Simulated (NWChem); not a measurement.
Molecule: C₂H₇FOSi; SMILES C[Si@H](O)CF

```xyz
12

C     -0.7386    -2.0501     0.2365
Si     0.0404    -0.4613    -0.3765
O      1.6015    -0.3519     0.2510
C     -0.8705     1.0983     0.2467
F     -0.0095     2.1836    -0.0191
H     -0.8001    -2.0631     1.3433
H     -1.7610    -2.1748    -0.1753
H     -0.1368    -2.9251    -0.0825
H      0.0474    -0.4166    -1.8841
H      1.9184     0.5707     0.2392
H     -1.8500     1.2852    -0.2491
H     -1.0550     1.0557     1.3450
```
Atoms are numbered in this order, from 1.

All runs: NWChem. Coordinates come from a PBE-D3(BJ)/def2-SVP optimisation. Not confirmed as a minimum by frequencies. Ions are spin-unrestricted doublets at the neutral geometry; other ion states weren't tried.

```tsv
level	vertical ionisation energy, ΔSCF (eV)	−ε(HOMO) (eV)	ΔSCF minus −ε(HOMO) (eV)	relative time
B3LYP/def2-SVP	10.22	7.79	2.43	1
LRC-wPBEh/def2-SVP	10.40	9.91	0.49	5
Hartree-Fock/def2-SVP	10.56	11.90	-1.34	1
PBE0/def2-SVP	10.27	8.06	2.21	1
```

Relative times are rough (shared machine, one core).
